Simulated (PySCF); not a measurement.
Si(AsH2)(F)2(Me) (CH₅AsF₂Si), SMILES [Si]([AsH2])(F)(C)F.

Geometry optimised at B3LYP-D3(BJ)/def2-SVP. This is a generated structure with no PubChem entry under its InChIKey; it may be hypothetical.

All values below come from PBE/def2-TZVP run with PySCF.

Symmetry labels are those of the subgroup Cs that the program uses (full group Cs).

Computed valence orbital energies around the gap with their symmetry:
```tsv
orbital	symmetry	energy (eV)
HOMO−7	A"	-10.44
HOMO−6	A'	-10.18
HOMO−5	A"	-10.00
HOMO−4	A"	-9.60
HOMO−3	A"	-9.20
HOMO−2	A'	-9.09
HOMO−1	A'	-7.90
HOMO	A'	-6.64
LUMO	A"	-0.81
LUMO+1	A'	-0.60
LUMO+2	A'	-0.25
LUMO+3	A"	0.32
```
